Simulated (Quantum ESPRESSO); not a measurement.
```
CsLuRb2Cl6
1.0
    0.00000     5.83917     5.83917
    5.83917     0.00000     5.83917
    5.83917     5.83917     0.00000
Cs Rb Lu Cl
1 2 1 6
Direct
  0.50000   0.50000   0.50000
  0.75000   0.75000   0.75000
  0.25000   0.25000   0.25000
  0.00000   0.00000   0.00000
  0.77892   0.22108   0.22108
  0.22108   0.77892   0.77892
  0.22108   0.77892   0.22108
  0.77892   0.22108   0.77892
  0.22108   0.22108   0.77892
  0.77892   0.77892   0.22108
```
The cell comes from the Materials Project (a computed structure). It is CsRb2LuCl6 in Fm-3m; whether this form has been observed was not checked. Stability against distortions was not tested. Forces on the atoms reach 0.24 eV/Å at this level. The run has no spin polarisation.

A lattice sum over point charges, one formal value an element (Cs +1, Rb +1, Lu +3, Cl -1), with no Sternheimer factor, costs far less than a self-consistent run. Taken along the main axis of each site's self-consistent tensor, it gives:

| site | V along that axis, point charges (a.u.) |
|---|---|
| Cl (atoms 5, 6, 7, 8, 9, 10) | 0.044 |

**Question.** How do the values of a PBE PAW density (pw.x of a modified build of Quantum ESPRESSO, JTH datasets) with the all-electron reconstruction of Petrilli and co-workers compare?

**Answer.** 
```csv
site,"Vzz, PAW (a.u.)",PAW over point charges
Cl,0.340,7.8
```
  Cores are frozen. Against all-electron runs on small test molecules, this scheme's |Vzz| missed by −3 to −9 % on Cl.
